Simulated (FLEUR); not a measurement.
# Calculated records

Cu/1 ML Fe on Cu(001), 2 substrate layers: which magnetic order is lowest. The cell holds 4 atoms: 3 Cu and 1 Fe. Its edges and angles: a = 2.556 Å, b = 2.556 Å, c = 19.371 Å, α = 90.0°, β = 90.0°, γ = 90.0°. pseudomorphic film on a typed substrate lattice, hard-sphere layer spacings, unrelaxed, 14 A of vacuum. Vacuum lies along c. The calculation used PBEsol; all-electron FLAPW film, Dirac cores, scalar-relativistic bands in FLEUR MaX-R8.1, with kmax 3.6 1/bohr, gmax 10.8 1/bohr, muffin tin radii Cu: 2.28, Fe: 2.28 bohr, lmax Cu: [8, 6], Fe: [8, 6], hist occupations, smearing width 0.05 eV, mixer Anderson, mixing 0.03, max iterations 120, stop 2.00e-5 me/bohr³, film mode on, collinear spin, 10×10×1 k-mesh, mesh matched on, starting moments 0 0 2.8 0 μB in one of its runs. The lowest state found is ferromagnetic (initial ferro +) and the largest site spin moment is 2.62 μB. The next finished state is antiferromagnetic, 223 meV a seeded atom higher and the energy gained by spin polarisation is 638 meV a seeded atom. It took 5 runs, 17 min in all on 4 MPI ranks of Arm Neoverse V1, shared host (the runs of this entry). The lowest state found is ferromagnetic, reached from the start ferro +, with moments up to 2.62 μB. The next finished state costs 223 meV a seeded atom. The run is spin-polarised, with a total moment of 2.72 μB a cell. This is the lowest of 4 finished starts, no proof of the ground state. A substrate of 2 unrelaxed layers is a model; thickness and relaxation can move these numbers.

[Hosts, paths, dates, database ids (printed as entryN), source tags and the programs' standing remarks are cut or masked in the printed files.]

[Where a cell is said to come from a database of computed structures, the database is the Materials Project.]
